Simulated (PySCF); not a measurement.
Gas-phase reaction: GeF4 + GeHF3 = 2 GeF3 + HF

Energies from PySCF, thermal terms from the rigid-rotor harmonic-oscillator model, ideal gas at 1 bar. † marks an energy on the PBE0/def2-TZVP geometry and frequencies; other levels use their own. CCSD(T) freezes the core. 6-31G* has spherical d functions here. Open shells (unrestricted): GeF3 (multiplicity 2); the rest are closed-shell singlets. B3LYP is the form with VWN-RPA correlation. Ge: all electrons, no relativistic terms. GeHF3, GeF3: computed as isolated molecules; such fragments, hydroxides, amides, oligomers or adducts are transient or little studied in the gas. CCSD(T) isn't extrapolated to the basis-set limit.

B3LYP/6-31G* gives ΔH°(298 K) = 338 kJ.

Problem. What do B3LYP/def2-TZVP†, M06-2X/def2-TZVP†, CCSD(T)/def2-TZVPP† give?

Solution. B3LYP/def2-TZVP†: 303 kJ; M06-2X/def2-TZVP†: 342 kJ; CCSD(T)/def2-TZVPP†: 352 kJ. For scale, ΔH°(298 K) is 338 kJ at this level, 328 kJ at ωB97M-V/def2-TZVP†, and runs from 189 to 362 kJ over the 20 levels computed († marks an energy on the PBE0/def2-TZVP geometry).
